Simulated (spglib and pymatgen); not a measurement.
Zr₄Pt₂N in Fd-3m

```cif
data_N16Pt32Zr64
_chemical_formula_sum 'Zr64 Pt32 N16'
_space_group_name_H-M_alt 'Fd-3m :1'
_space_group_IT_number 227
_space_group_name_Hall 'F 4d 2 3 -1d'
_cell_length_a 12.51530
_cell_length_b 12.51530
_cell_length_c 12.51530
_cell_angle_alpha 90.000
_cell_angle_beta 90.000
_cell_angle_gamma 90.000
loop_
_atom_site_label
_atom_site_type_symbol
_atom_site_symmetry_multiplicity
_atom_site_Wyckoff_symbol
_atom_site_fract_x
_atom_site_fract_y
_atom_site_fract_z
_atom_site_occupancy
Zr1 Zr 16 d 0.62500 0.62500 0.62500 1
Zr2 Zr 48 f 0.00000 0.00000 0.18248 1
Pt1 Pt 32 e 0.40561 0.40561 0.40561 1
N1 N 16 c 0.12500 0.12500 0.12500 1
```

**Question.** Decompose the zone-centre vibrations into irreducible representations and say which are IR or Raman active.

**Answer.** Point group m-3m, 28 atoms in the primitive cell, 84 modes. Γ = 2A1g + 2Eg + 3T1g + 5T2g + 4A2u + 4Eu + 9T1u + 5T2u. Acoustic: T1u. IR active: 8T1u. Raman active: 2A1g + 2Eg + 5T2g. Silent: 3T1g + 4A2u + 4Eu + 5T2u. (Labels as in phonopy's character tables, standard setting.)

**Question.** Which tensor components does the point group allow?

**Answer.** Point group: m-3m
Centre of inversion: yes
Chiral (Sohncke) group: no
Spontaneous polarisation: forbidden
Dielectric tensor: 1 independent; non-zero ε11, ε22, ε33
Piezoelectric tensor: all zero
Elastic tensor: 3 independent; non-zero C11, C12, C13, C22, C23, C33, C44, C55, C66

(Cartesian frame: a along x, b in the xy plane; Voigt indices.)

Coordinates from mp-1194252 of the Materials Project (computed, not measured). Worked out with spglib and pymatgen to 0.01 Å.
